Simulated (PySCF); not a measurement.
Gas-phase reaction: Si2O2 + 3 Br2 + 3 H2 = 2 SiH2Br2 + 2 HOBr

Method: PySCF energies plus ideal-gas RRHO corrections (1 bar). † marks an energy on the PBE0/def2-TZVP geometry and frequencies. CCSD(T) freezes the core. All species are closed-shell singlets. Br: all electrons, no relativistic terms. Si2O2: computed as isolated molecules; such fragments, hydroxides, amides, oligomers or adducts are transient or little studied in the gas. CCSD(T) isn't extrapolated to the basis-set limit.

CCSD(T)/def2-TZVPP† gives ΔH°(298 K) = -209 kJ.

Problem. What do LDA/def2-TZVP†, PBE0/def2-QZVP†, PBE0/def2-SVP† give?

Solution. LDA/def2-TZVP†: -252 kJ; PBE0/def2-QZVP†: -229 kJ; PBE0/def2-SVP†: -281 kJ. For scale, ΔH°(298 K) is -209 kJ at this level, -183 kJ at ωB97M-V/def2-TZVP†, and runs from -281 to -118 kJ over the 20 levels computed.
